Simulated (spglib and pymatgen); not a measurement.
Space group Pna2₁ (No. 33); a = 6.0232 Å, b = 26.6834 Å, c = 5.9528 Å, α = β = γ = 90.00°

```
atom  site  symmetry       x       y       z
----  ----  --------  ------  ------  ------
Pr      4a         1  0.0206  0.0904  0.7552
Pr      4a         1  0.0220  0.4051  0.2546
Si      4a         1  0.4440  0.2945  0.3331
Si      4a         1  0.1149  0.2919  0.8324
As      4a         1  0.0156  0.3749  0.7516
As      4a         1  0.0267  0.1219  0.2517
As      4a         1  0.2908  0.0018  0.4787
As      4a         1  0.2871  0.0015  0.0433
As      4a         1  0.0677  0.2874  0.2293
As      4a         1  0.0075  0.7907  0.2298
```

Primitive lattice vectors (Å):
```
 6.0232   0.0000   0.0000
 0.0000  26.6834   0.0000
 0.0000   0.0000   5.9528
```

### Question
Compute the reciprocal basis b1, b2, b3 (a_i·b_j = 2π δ_ij).

### Answer
rows in 1/Å:
```
1.0432  0.0000  0.0000
0.0000  0.2355  0.0000
0.0000  0.0000  1.0555
```

Zone volume 0.2593 Å⁻³.

### Question
How many irreducible k-points remain of a Γ-centred 4×1×4 mesh, with time reversal?

### Answer
9 of 16.

The structure is the DFT-relaxed one (GGA, GGA+U or r2SCAN) of Materials Project entry mp-1202224. Analysis: spglib and pymatgen, 0.01 Å.
